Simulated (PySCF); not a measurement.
Gas-phase reaction: H2Se + 2 O ⇌ SeO2 + 2 H

Energies from PySCF, thermal terms from the rigid-rotor harmonic-oscillator model, ideal gas at 1 bar. † marks an energy on the PBE0/def2-TZVP geometry and frequencies; other levels use their own. 6-31G* has spherical d functions here. Open shells (unrestricted): O (multiplicity 3, electronic degeneracy 9), H (multiplicity 2); the rest are closed-shell singlets. Spin-orbit splitting is ignored; it lowers the true energy and changes the entropy of O. B3LYP is the form with VWN-RPA correlation. Se: all electrons, no relativistic terms. The harmonic model lacks anharmonicity and excited electronic states, which grow with temperature; levels with a mode under 35 cm⁻¹ are left out.

```
level               ΔE electronic, kJ  ΔH°(298 K), kJ  ΔS°(298 K), J/K  ΔG°(1000 K), kJ
------------------  -----------------  --------------  ---------------  ---------------
B3LYP/6-31G*                     -114            -135              -50              -90
B3LYP/def2-TZVP†                 -153            -173              -51             -127
BLYP/def2-TZVP†                  -239            -259              -51             -213
M06-2X/def2-TZVP†                -144            -164              -51             -119
PBE/def2-TZVP†                   -287            -308              -51             -262
PBE0/def2-QZVP†                  -167            -187              -51             -141
PBE0/def2-SVP†                   -120            -140              -51              -94
LDA/def2-TZVP†                   -400            -420              -51             -374
ωB97X-V/def2-TZVP†               -156            -177              -51             -131
```
ΔH° is lowest at LDA/def2-TZVP† and highest at B3LYP/6-31G*. No reference value is set beside these.
